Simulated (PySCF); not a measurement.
**Exercise with solution: chemical shift, span and skew from a shielding tensor**

C3H7FOSi, SMILES C[SiH2][C@@H](F)C=O. Atoms are numbered in the order given.

```xyz
13

C     -2.4804     0.4938    -0.3960
Si    -1.0161    -0.1723     0.5808
C      0.5591     0.0048    -0.5362
F      0.6004     1.3224    -1.0060
C      1.8185    -0.3190     0.2282
O      2.0967    -1.4251     0.6467
H     -2.2397     1.5072    -0.7745
H     -2.7081    -0.1566    -1.2643
H     -3.3875     0.5603     0.2372
H     -0.7703     0.6451     1.8186
H     -1.1651    -1.6201     0.9503
H      0.4651    -0.6948    -1.3998
H      2.4701     0.5931     0.4057
```
Charge 0, spin multiplicity 1.

Geometry: PBE-D3(BJ)/def2-SVP. The structure was generated by enumeration; whether it is a known compound was not checked. Other conformers were not sampled.

GIAO shieldings from PySCF with PBE/pcSseg-1, non-relativistic, no solvent. The symmetric part of the tensor of C3 has the principal values 49.7, 72.0, 112.0 ppm. The same nucleus in TMS has σ = 182.0 ppm at this level (PySCF, at its B3LYP-D3(BJ)/def2-TZVP geometry).

### Question
Work out the isotropic shielding, the ¹³C shift against TMS, the span and the skew.

### Answer

σ(iso) = (σ11 + σ22 + σ33)/3 = 77.9 ppm. δ = σ(ref) − σ(iso) = 182.0 − (77.9) = 104.1 ppm.
Span Ω = σ33 − σ11 = 62.3 ppm. Skew κ = 3(σ(iso) − σ22)/Ω = 0.28. Tumbling in solution averages the tensor to δ; in a static solid the shielding alone would spread this spin-1/2 line over Ω.
